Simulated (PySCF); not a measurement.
Gas-phase reaction: InH₃ + 4 Cl ⇌ InHCl₂ + 2 HCl

Method: PySCF energies (xtb for GFN2) plus ideal-gas RRHO corrections (1 bar). † marks an energy on the PBE0/def2-TZVP geometry and frequencies; other levels use their own. CCSD(T) freezes the core. Open shells (unrestricted): Cl (multiplicity 2, electronic degeneracy 6); the rest are closed-shell singlets. GFN2 has no spin-polarisation term. Spin-orbit splitting is ignored; it lowers the true energy and changes the entropy of Cl. In: scalar-relativistic def2 core potential, no spin-orbit coupling. InH₃, InHCl₂: computed as isolated molecules; such fragments, hydroxides, amides, oligomers or adducts are transient or little studied in the gas. CCSD(T) isn't extrapolated to the basis-set limit; its ΔH°(298 K) is -968.9 kJ in def2-SVP and -1036.2 kJ in def2-TZVPP. The harmonic model lacks anharmonicity and excited electronic states, which grow with temperature; levels with a mode under 35 cm⁻¹ are left out. Soft modes under 120 cm⁻¹ make the harmonic entropy rough for InHCl₂.

ΔH° and ΔS° at 298 K: CCSD(T)/def2-TZVPP† -1036 kJ, -215 J/K; GFN2-xTB -1055 kJ, -211 J/K; HF/def2-TZVP† -776 kJ, -215 J/K.

**Question.** With the heat capacities included, give log10 K (1 bar) at 600, 800, 1200, 1600, 2500 K from CCSD(T)/def2-TZVPP†, GFN2-xTB, HF/def2-TZVP†.

**Answer.** 
| T (K) | CCSD(T)/def2-TZVPP† | GFN2-xTB | HF/def2-TZVP† |
|---|---|---|---|
| 600 | 78.9 | 80.8 | 56.2 |
| 800 | 56.3 | 57.7 | 39.3 |
| 1200 | 33.6 | 34.6 | 22.3 |
| 1600 | 22.2 | 23.0 | 13.7 |
| 2500 | 9.8 | 10.4 | 4.3 |
